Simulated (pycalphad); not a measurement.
# Effect of Cu content in Ni-Cu

Source of the numbers: pycalphad with the COST 507 light-alloy database (1999); pressure 1 atm. These are 1990s assessments: newer ones move some temperatures and phases. Phase fractions are per mole of atoms. Kinetics are ignored, which matters at the lower temperatures.

Task: One of these alloys has its liquidus at 1402 °C, its solidus at 1384 °C, and holds fcc 1.00 at 377 °C. Which?
A. Ni-29.22Cu (wt.%)
B. Ni-38.67Cu (wt.%)
C. Ni-9.885Cu (wt.%)
D. Ni-19.62Cu (wt.%)
E. Ni-14.77Cu (wt.%)
F. Ni-2.485Cu (wt.%)

Result: D, Ni-19.62Cu (wt.%). The others: Ni-2.485Cu (wt.%), liquidus 1448, solidus 1446; Ni-9.885Cu (wt.%), liquidus 1428, solidus 1420; Ni-14.77Cu (wt.%), liquidus 1415, solidus 1402; Ni-29.22Cu (wt.%), liquidus 1376, solidus 1347; Ni-38.67Cu (wt.%), liquidus 1351, solidus 1311
